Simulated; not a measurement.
## LiFeSbO4: paramagnetic NMR shifts

How far does Fe shift the 7Li, 17O and 121Sb resonances of LiFeSbO4 at 320 K?

Method: DFT, PBEsol+U, plane-wave PAW, default files (PAW set soft_2), collinear spin, scalar-relativistic.

### 1. Starting point

The structure is orthorhombic, space group Imma (No. 74). The conventional cell has a = 6.093 Å, b = 6.234 Å, c = 8.980 Å, α = 90.00°, β = 90.00°, γ = 90.00°. Nearest to Sb lie 6 O at 1.97 to 2.07 Å. Fe has 6 O at 2.12 to 2.25 Å nearest. Nearest to O lie 1 Sb at 1.97 Å and 1 Li at 2.04 Å and 2 Fe at 2.12 Å. Nearest to O lie 2 Sb at 2.07 Å and 1 Li at 2.16 Å and 1 Fe at 2.25 Å. Nearest to Li lie 4 O at 2.04 to 2.16 Å. Farther neighbours and most contacts between anions are not listed.

The cell is a computed entry of the Materials Project; it need not be the form that is stable at ambient conditions. The atoms were relaxed beforehand at this level of theory at fixed cell, with all moments parallel.

### 2. All moments parallel

The hyperfine field is read from the state with all Fe moments parallel, which stands for the saturated paramagnet. A Hubbard U holds the open shell closer to the ion than the plain functional does, which changes how much spin reaches the ligands.

Input file input.yaml:

```yaml
crystal:
  lattice:
    - [-3.046552514, 3.1171157322, 4.490234249]
    - [3.046552514, -3.1171157322, 4.490234249]
    - [3.046552514, 3.1171157322, -4.490234249]
  atoms:
    - { symbol: Sb, position: [0.5, 0.5, 0.0] }
    - { symbol: Sb, position: [0.0, 0.5, 0.5] }
    - { symbol: Fe, position: [0.0, 0.5, 0.0], spin: 4.0 }
    - { symbol: Fe, position: [0.0, 0.0, 0.5], spin: 4.0 }
    - { symbol: O, position: [0.2643860792, 0.2812654577, 0.9831206215] }
    - { symbol: O, position: [0.7981448361, 0.2812654577, 0.5168793785] }
    - { symbol: O, position: [0.7356139208, 0.7187345423, 0.0168793785] }
    - { symbol: O, position: [0.2018551639, 0.7187345423, 0.4831206215] }
    - { symbol: O, position: [0.2495301252, 0.2763259397, 0.5267958145] }
    - { symbol: O, position: [0.2495301252, 0.7227343107, 0.9732041855] }
    - { symbol: O, position: [0.7504698748, 0.2772656893, 0.0267958145] }
    - { symbol: O, position: [0.7504698748, 0.7236740603, 0.4732041855] }
    - { symbol: Li, position: [0.3996637009, 0.1496637009, 0.25] }
    - { symbol: Li, position: [0.6003362991, 0.8503362991, 0.75] }
magnetization:
  spin_polarized: true
kpoints:
  mp_grid: { grid: [5, 5, 5] }
scf:
  lower_state_search: "off"
  occupations: { method: fermi_dirac, width: 0.02 }
hamiltonian:
  xc: pbesol
  hubbard: [{ species: Fe, l: d, u_eff: 4 }]
output:
  efg:
    contact_densities: true
    quadrupole_moments_barn: { Sb: -0.543, O: -0.02558, Li: -0.0401 }
  forces: false
  write_density: true
  write_potential: true
  elf: true
  volumetric_format: npy
```

Run with:

```console
dft run input.yaml --threads 4 --pin off --max-ram 8192MiB --backend cpu --events-out ev --progress --plain --runs-dir out
```

Numbers of over 12 decimals in the logs are rounded to 6 here.

The program printed:

```text
[a pick of lines, long numbers rounded; other set-up, energy and force rows are left out]
Functional definition: PBEsol
Crystal: 14 atoms, lattice volume = 170.565 Å³
Basis set: ecut = 420 eV, 3343 PW (Γ)
Symmetry: 8 space group operations
Magnetic group: BNS 74.554 (UNI 652), of the structure as read, at distance tolerance 5.5e-5 Å
k-points: 27 of 125
Functional: x = pbesol(κ = 0.804, μ = 0.123457), c = pbesol(β = 0.046)
SCF iter   1: F=—  HF=-26614.606831 eV  |F-HF|=—  |Δ(HF+E_count)|=         —  Δρ=2.64e-1 (↑7.09e-2 ↓2.64e-1)  dr2=2.10e2  dr2_m=1.75e1  M=2.718 μB ∫|m|=3.015 μB  β_m=0.30  ethr=3.10e-3  ⟨swp⟩=5.7  Hψ=15788  notcnv=0  defer=51
preconditioner: auto → Kerker (q_TF=auto, 2.559 Å⁻¹)  [metal: Δε(μ)=0.000 eV  Ē_g=17.468 eV  σ=0.020 eV  W_gap=0.00  n_scr=58 (ndim 8)  ℏωp=27.9 eV  f_vac=0.023  D(μ)=17.51/eV (n_scr^D=250)]
SCF iter   2: F=—  HF=-26606.513457 eV  |F-HF|=—  |Δ(HF+E_count)|=    8.09e0  Δρ=8.53e-2 (↑5.55e-2 ↓8.53e-2)  dr2=2.21e1  dr2_m=9.19e-1  M=9.123 μB ∫|m|=9.219 μB  β_m=0.30  ethr=3.10e-3  ⟨swp⟩=4.0  Hψ=9741  notcnv=0  defer=517
SCF iter   3: F=—  HF=-26603.310282 eV  |F-HF|=—  |Δ(HF+E_count)|=    3.20e0  Δρ=3.15e-2 (↑2.74e-2 ↓3.15e-2)  dr2=4.09e0  dr2_m=1.23e-1  M=8.212 μB ∫|m|=8.343 μB  β_m=0.30  ethr=3.10e-3  ⟨swp⟩=2.8  Hψ=8510  notcnv=0  defer=509
SCF iter   4: F=—  HF=-26603.807599 eV  |F-HF|=—  |Δ(HF+E_count)|=   4.97e-1  Δρ=3.94e-2 (↑2.63e-2 ↓3.94e-2)  dr2=4.98e0  dr2_m=3.49e-1  M=8.000 μB ∫|m|=8.061 μB  β_m=0.30  ethr=3.10e-3  ⟨swp⟩=3.5  Hψ=8712  notcnv=0  defer=525
SCF iter   5: F=—  HF=-26603.322806 eV  |F-HF|=—  |Δ(HF+E_count)|=   4.85e-1  Δρ=2.39e-2 (↑6.50e-3 ↓2.39e-2)  dr2=5.85e-1  dr2_m=2.73e-1  M=8.067 μB ∫|m|=8.179 μB  β_m=0.30  ethr=3.10e-3  ⟨swp⟩=2.6  Hψ=8404  notcnv=0  defer=517
SCF iter   6: F=—  HF=-26603.857461 eV  |F-HF|=—  |Δ(HF+E_count)|=   5.35e-1  Δρ=1.99e-2 (↑5.21e-3 ↓1.99e-2)  dr2=4.82e-1  dr2_m=1.79e-1  M=8.016 μB ∫|m|=8.116 μB  β_m=0.52  ethr=5.05e-4  ⟨swp⟩=2.0  Hψ=5058  notcnv=0  defer=514
SCF iter   7: F=—  HF=-26604.515125 eV  |F-HF|=—  |Δ(HF+E_count)|=   6.58e-1  Δρ=4.82e-3 (↑3.31e-3 ↓4.82e-3)  dr2=7.93e-2  dr2_m=4.00e-3  M=8.000 μB ∫|m|=8.058 μB  β_m=0.57  ethr=4.15e-4  ⟨swp⟩=3.6  Hψ=7579  notcnv=0  defer=512
SCF iter   8: F=—  HF=-26604.513079 eV  |F-HF|=—  |Δ(HF+E_count)|=   2.05e-3  Δρ=2.44e-3 (↑1.59e-3 ↓2.44e-3)  dr2=2.98e-2  dr2_m=2.43e-3  M=8.000 μB ∫|m|=8.056 μB  β_m=0.77  ethr=6.84e-5  ⟨swp⟩=2.4  Hψ=8339  notcnv=0  defer=508
SCF iter   9: F=—  HF=-26604.523162 eV  |F-HF|=—  |Δ(HF+E_count)|=   1.01e-2  Δρ=1.84e-3 (↑1.04e-3 ↓1.84e-3)  dr2=1.54e-2  dr2_m=9.46e-4  M=8.000 μB ∫|m|=8.059 μB  β_m=0.88  ethr=2.57e-5  ⟨swp⟩=2.1  Hψ=4133  notcnv=0  defer=508
SCF iter  10: F=—  HF=-26604.533867 eV  |F-HF|=—  |Δ(HF+E_count)|=   1.07e-2  Δρ=1.60e-3 (↑4.01e-4 ↓1.60e-3)  dr2=3.29e-3  dr2_m=8.99e-4  M=8.000 μB ∫|m|=8.057 μB  β_m=0.94  ethr=1.33e-5  ⟨swp⟩=2.4  Hψ=7741  notcnv=0  defer=509
[...]
SCF iter  17: F=—  HF=-26604.551633 eV  |F-HF|=—  |Δ(HF+E_count)|=   2.73e-4  Δρ=7.11e-5 (↑5.41e-5 ↓7.11e-5)  dr2=1.68e-5  dr2_m=8.71e-7  M=8.000 μB ∫|m|=8.055 μB  β_m=1.00  ethr=4.38e-8  ⟨swp⟩=2.2  Hψ=6937  notcnv=0  defer=509
SCF iter  18: F=—  HF=-26604.551654 eV  |F-HF|=—  |Δ(HF+E_count)|=   2.11e-5  Δρ=4.56e-5 (↑4.50e-5 ↓4.56e-5)  dr2=7.76e-6  dr2_m=3.98e-7  M=8.000 μB ∫|m|=8.055 μB  β_m=0.91  ethr=1.45e-8  ⟨swp⟩=2.1  Hψ=6736  notcnv=0  defer=509
SCF iter  19: F=—  HF=-26604.551659 eV  |F-HF|=—  |Δ(HF+E_count)|=   4.79e-6  Δρ=1.86e-5 (↑7.07e-6 ↓1.86e-5)  dr2=7.22e-7  dr2_m=1.08e-7  M=8.000 μB ∫|m|=8.055 μB  β_m=0.95  ethr=6.69e-9  ⟨swp⟩=2.0  Hψ=6747  notcnv=0  defer=509
SCF iter  20: F=—  HF=-26604.551660 eV  |F-HF|=—  |Δ(HF+E_count)|=   1.37e-6  Δρ=1.28e-5 (↑4.80e-6 ↓1.28e-5)  dr2=3.22e-7  dr2_m=5.31e-8  M=8.000 μB ∫|m|=8.055 μB  β_m=0.98  ethr=6.22e-10  ⟨swp⟩=2.2  Hψ=6103  notcnv=0  defer=509
iter 21 met the thresholds in force, and the SCF goes on: an eigenvalue changes by 0.17 meV, over its tolerance of 0.07 meV (output.eigenvalues, Limitations)
SCF iter  21: F=-26604.551662 eV  HF=-26604.551662 eV  |F-HF|=2.59e-8  |Δ(HF+E_count)|=   1.64e-6  Δρ=4.28e-6 (↑2.69e-6 ↓4.28e-6)  dr2=5.94e-8  dr2_m=4.37e-9  M=8.000 μB ∫|m|=8.055 μB  β_m=0.99  ethr=8.62e-11  ⟨swp⟩=9.4  Hψ=18503  notcnv=0
iter 22 met the thresholds in force, and the SCF goes on: an eigenvalue changes by 0.18 meV, over its tolerance of 0.06 meV (output.eigenvalues, Limitations)
SCF iter  22: F=-26604.551662 eV  HF=-26604.551662 eV  |F-HF|=1.71e-8  |Δ(HF+E_count)|=   1.09e-7  Δρ=2.37e-6 (↑2.09e-6 ↓2.37e-6)  dr2=3.39e-8  dr2_m=4.75e-10  M=8.000 μB ∫|m|=8.055 μB  β_m=1.00  ethr=5.12e-11  ⟨swp⟩=1.0  Hψ=10938  notcnv=0
SCF iter  23: F=-26604.551662 eV  HF=-26604.551662 eV  |F-HF|=2.90e-7  |Δ(HF+E_count)|=   7.06e-8  Δρ=6.97e-6 (↑6.70e-6 ↓6.97e-6)  dr2=3.09e-7  dr2_m=6.10e-10  M=8.000 μB ∫|m|=8.055 μB  β_m=1.00  ethr=2.93e-11  ⟨swp⟩=3.0  Hψ=7484  notcnv=0  κ⁻¹=1.0e0(r=1)
SCF iter  24: F=-26604.551662 eV  HF=-26604.551662 eV  |F-HF|=6.18e-10  |Δ(HF+E_count)|=   6.44e-8  Δρ=9.97e-7 (↑5.45e-7 ↓9.97e-7)  dr2=2.31e-9  dr2_m=3.14e-10  M=8.000 μB ∫|m|=8.055 μB  ethr=2.93e-11  ⟨swp⟩=1.0  Hψ=11775  notcnv=0
SCF 1 converged in 24 iterations: F = -26604.551662 eV  dr2 = 2.31e-9
SCF converged after 24 iterations
an eigenvalue changed by more than its tolerance at an iteration that met the thresholds in force, so the SCF went on 2 times, its first undamped step at iteration 22: the last check found none over its tolerance
Magnetization: 8.0000 μB (62.0000 up, 54.0000 down)
Absolute magnetization: 8.0546 μB (∫|ρ↑−ρ↓|, with the PAW one-centre terms)
Per-site moments (μB) at R_I (Å): [(-0.000407825, 0.811452), (-0.000407825, 0.811452), (3.444383, 0.876149), (3.444383, 0.876149), (0.069632, 0.811452), (0.069632, 0.811452), (0.069632, 0.811452), (0.069632, 0.811452), (0.027304, 0.853261), (0.027304, 0.853261), (0.027304, 0.853261), (0.027304, 0.853261), (0.00162209, 0.841838), (0.00162209, 0.841838)]
Free energy (F): -26604.551662 eV
Fermi energy:    8.346776 eV
--- PAW observables at the nuclei: V_zz in 10²¹ V/m², potentials from the cell's mean, atoms counted from 1 ---
  atom   1  Sb V_zz =   -15.713046   η = 0.7005   by run symmetry: allowed   C_q = +206.3073 MHz
            electrostatic potential = -8405.719045 V   contact ρ = 1348040.962807 e/Å³   contact ρ_s (e/Å³): all electrons -1.281400, valence -1.248631
  atom   2  Sb V_zz =   -15.713046   η = 0.7005   by run symmetry: allowed   C_q = +206.3073 MHz
            electrostatic potential = -8405.719045 V   contact ρ = 1348040.962807 e/Å³   contact ρ_s (e/Å³): all electrons -1.281400, valence -1.248631
  atom   3  Fe V_zz =   +18.423610   η = 0.4497   by run symmetry: allowed
            electrostatic potential = -3203.426944 V   contact ρ = 100331.258398 e/Å³   contact ρ_s (e/Å³): all electrons -3.557861, valence +5.359085
  atom   4  Fe V_zz =   +18.423610   η = 0.4497   by run symmetry: allowed
            electrostatic potential = -3203.426944 V   contact ρ = 100331.258398 e/Å³   contact ρ_s (e/Å³): all electrons -3.557861, valence +5.359085
  atom   5  O  V_zz =    +8.621286   η = 0.1504   by run symmetry: allowed   C_q = -5.3325 MHz
            electrostatic potential = -622.998340 V   contact ρ = 2144.417153 e/Å³   contact ρ_s (e/Å³): all electrons +0.716412, valence +0.827219
  atom   6  O  V_zz =    +8.621286   η = 0.1504   by run symmetry: allowed   C_q = -5.3325 MHz
            electrostatic potential = -622.998340 V   contact ρ = 2144.417153 e/Å³   contact ρ_s (e/Å³): all electrons +0.716412, valence +0.827219
  atom   7  O  V_zz =    +8.621286   η = 0.1504   by run symmetry: allowed   C_q = -5.3325 MHz
            electrostatic potential = -622.998340 V   contact ρ = 2144.417153 e/Å³   contact ρ_s (e/Å³): all electrons +0.716412, valence +0.827219
  atom   8  O  V_zz =    +8.621286   η = 0.1504   by run symmetry: allowed   C_q = -5.3325 MHz
            electrostatic potential = -622.998340 V   contact ρ = 2144.417153 e/Å³   contact ρ_s (e/Å³): all electrons +0.716412, valence +0.827219
  atom   9  O  V_zz =    +7.180594   η = 0.9286   by run symmetry: allowed   C_q = -4.4414 MHz
            electrostatic potential = -622.475683 V   contact ρ = 2145.195045 e/Å³   contact ρ_s (e/Å³): all electrons +0.302583, valence +0.345469
  atom  10  O  V_zz =    +7.180594   η = 0.9286   by run symmetry: allowed   C_q = -4.4414 MHz
            electrostatic potential = -622.475683 V   contact ρ = 2145.195045 e/Å³   contact ρ_s (e/Å³): all electrons +0.302583, valence +0.345469
  atom  11  O  V_zz =    +7.180594   η = 0.9286   by run symmetry: allowed   C_q = -4.4414 MHz
            electrostatic potential = -622.475683 V   contact ρ = 2145.195045 e/Å³   contact ρ_s (e/Å³): all electrons +0.302583, valence +0.345469
  atom  12  O  V_zz =    +7.180594   η = 0.9286   by run symmetry: allowed   C_q = -4.4414 MHz
            electrostatic potential = -622.475683 V   contact ρ = 2145.195045 e/Å³   contact ρ_s (e/Å³): all electrons +0.302583, valence +0.345469
  atom  13  Li V_zz =    +0.063645   η = 0.2324   by run symmetry: allowed   C_q = -0.0617 MHz
            electrostatic potential = -171.028156 V   contact ρ = 92.895180 e/Å³   contact ρ_s (e/Å³): all electrons +0.009392, valence +0.009296
  atom  14  Li V_zz =    +0.063645   η = 0.2324   by run symmetry: allowed   C_q = -0.0617 MHz
            electrostatic potential = -171.028156 V   contact ρ = 92.895180 e/Å³   contact ρ_s (e/Å³): all electrons +0.009392, valence +0.009296
--- Band table (eV; the first three rows and the last of 54) ---
  k-point 0 ↑: bands = ["-80.2291", "-80.2279", "-47.4309", "-47.4277", "-45.9802", "-45.9752", "-45.8195", "-45.7928", "-35.6328", "-35.6316", "-21.8589", "-21.8176", "-21.7156", "-21.7056", "-21.6799", "-21.5755", "-21.5709", "-21.5670", "-21.5624", "-21.5111", "-12.2761", "-10.8649", "-10.4456", "-10.0409", "-10.0026", "-9.9912", "-9.5918", "-9.4221", "-2.1562", "-0.6345", "1.0630", "1.6064", "1.6096", "1.7878", " [...]
  k-point 1 ↑: bands = ["-80.2289", "-80.2279", "-47.4306", "-47.4280", "-45.9797", "-45.9757", "-45.8170", "-45.7955", "-35.6327", "-35.6317", "-21.8422", "-21.8001", "-21.7189", "-21.7008", "-21.6974", "-21.5941", "-21.5700", "-21.5632", "-21.5617", "-21.5166", "-12.1720", "-11.0798", "-10.3837", "-10.0864", "-10.0342", "-9.8239", "-9.6920", "-9.4109", "-1.9158", "-0.6073", "1.2208", "1.6551", "1.7340", "1.7581", " [...]
  k-point 2 ↑: bands = ["-80.2285", "-80.2281", "-47.4298", "-47.4288", "-45.9784", "-45.9769", "-45.8105", "-45.8023", "-35.6324", "-35.6321", "-21.7981", "-21.7607", "-21.7428", "-21.7311", "-21.6820", "-21.6398", "-21.5678", "-21.5652", "-21.5478", "-21.5306", "-11.8855", "-11.4871", "-10.2059", "-10.1219", "-10.1000", "-9.9414", "-9.5782", "-9.4384", "-1.3265", "-0.7677", "1.6118", "1.7478", "1.8021", "1.8695", " [...]
  k-point 26 ↓: bands = ["-76.0272", "-76.0253", "-42.6652", "-42.6615", "-42.1770", "-42.1740", "-42.0667", "-42.0382", "-35.6300", "-35.6293", "-21.8579", "-21.8153", "-21.7137", "-21.7058", "-21.6804", "-21.5761", "-21.5702", "-21.5655", "-21.5622", "-21.5104", "-12.0400", "-10.8735", "-10.4420", "-10.1830", "-9.8887", "-9.7238", "-9.4906", "-9.1247", "-1.7085", "-0.0980", "1.2749", "1.6324", "2.2557", "2.9693", " [...]
Occupation matrices written to <dir>
```

The job ended after 68 s (4 threads of Arm Neoverse N1, shared host; peak memory 1.1 GiB).

The cell holds 8.00 μB on 2 Fe, so S = 2.00. The contact field is B = (2μ₀/3) μB ρ_s, 7.769 T for 1 e/Å³, and A_iso = γB/(2πS) sums over all ions. The valence part leaves out the polarisation of the shells that the files keep in the core (H has none; for Li and Na most or all inner electrons count as valence):

```csv
site,atom,atoms in cell,links to Fe,field (T),valence part (T),A_iso (MHz)
Li,13,2,6 Fe through links of 119 to 124° (6),0.0730,0.0722,0.604
O(1),5,4,bonded to 2 Fe at 2.12 Å,5.57,6.43,-16.1
O(2),9,4,bonded to 1 Fe at 2.25 Å,2.35,2.68,-6.79
Sb,1,2,4 Fe through links of 93 to 100° (8),-9.96,-9.70,-51.0
```

Spin density in the ac plane of the conventional cell at fractional y = 0.250, with atoms of Fe and O and Li within 0.2 Å of it.

Ten even steps from '_' (0.0 e/Å³) to '@' (6.6 e/Å³), each cell a mean:
```
__________________________________
__________________________________
__________________________________
__________________________________
__________________________________
__________________________________
__________________________________
__________________________________
__________________________________
__________________________________
__________________________________
__________________________________
__________________________________
__________________________________
__________________________________
__________________________________
______..--..____________::::______
____..==@@==__________::%%%%::____
______::**--__________..++++..____
________..______________....______
__________________________________
__________________________________
__________________________________
__________________________________
```
Columns run along a (6.1 Å), rows up along c (9.0 Å), edges of the conventional cell, whose origin can differ from the input's. Atoms in or near the plane, at fractional coordinates: Fe at (0.25, 0.25), Fe at (0.75, 0.25), O at (0.78, 0.50), O at (0.22, 0.50), O at (0.28, 0.00), O at (0.72, 0.00), Li at (0.50, 0.65), Li at (0.00, 0.85).

(Continued in part 2 of 2.)

[Logs are printed without paths, hosts, clocks, repeated set-up lines and the standing remarks that a program may print on its own settings, such as how far it seeks lower states.]

[Hosts, paths, dates, database ids (printed as entryN), source tags and the programs' standing remarks are cut or masked in the printed files.]
